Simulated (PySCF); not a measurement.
Gas-phase reaction: 2 InHCl₂ + N₂ + 4 HCl → 2 InCl₃.NH₃ + 2 Cl

Computed with PySCF and rigid-rotor harmonic-oscillator thermochemistry at 1 bar. † marks an energy on the PBE0/def2-TZVP geometry and frequencies. CCSD(T) freezes the core. Open shells (unrestricted): Cl (multiplicity 2, electronic degeneracy 6); the rest are closed-shell singlets. Spin-orbit splitting is ignored; it lowers the true energy and changes the entropy of Cl. B3LYP is the form with VWN-RPA correlation. In: scalar-relativistic def2 core potential, no spin-orbit coupling. Adducts (InCl₃.NH₃) have no counterpoise correction, and HF, PBE, BLYP, B3LYP and PBE0 lack dispersion. InHCl₂, InCl₃.NH₃: computed as isolated molecules; such fragments, hydroxides, amides, oligomers or adducts are transient or little studied in the gas. CCSD(T) isn't extrapolated to the basis-set limit. The harmonic model lacks anharmonicity and excited electronic states, which grow with temperature; levels with a mode under 35 cm⁻¹ are left out. Soft modes under 120 cm⁻¹ make the harmonic entropy rough for InHCl₂, InCl₃.NH₃.

ΔH° and ΔS° at 298 K: B3LYP/def2-TZVP† -34 kJ, -412 J/K; BLYP/def2-TZVP† 17 kJ, -412 J/K; CCSD(T)/def2-SVP† -96 kJ, -412 J/K.

### Question
With the heat capacities included, give log10 K (1 bar) at 600, 1000, 1200, 1800, 2500 K from B3LYP/def2-TZVP†, BLYP/def2-TZVP†, CCSD(T)/def2-SVP†.

### Answer
```
T (K)  B3LYP/def2-TZVP†  BLYP/def2-TZVP†  CCSD(T)/def2-SVP†
-----  ----------------  ---------------  -----------------
600               -18.5            -22.9              -13.1
1000              -19.4            -22.0              -16.1
1200              -19.5            -21.7              -16.8
1800              -19.6            -21.0              -17.8
2500              -19.4            -20.4              -18.1
```
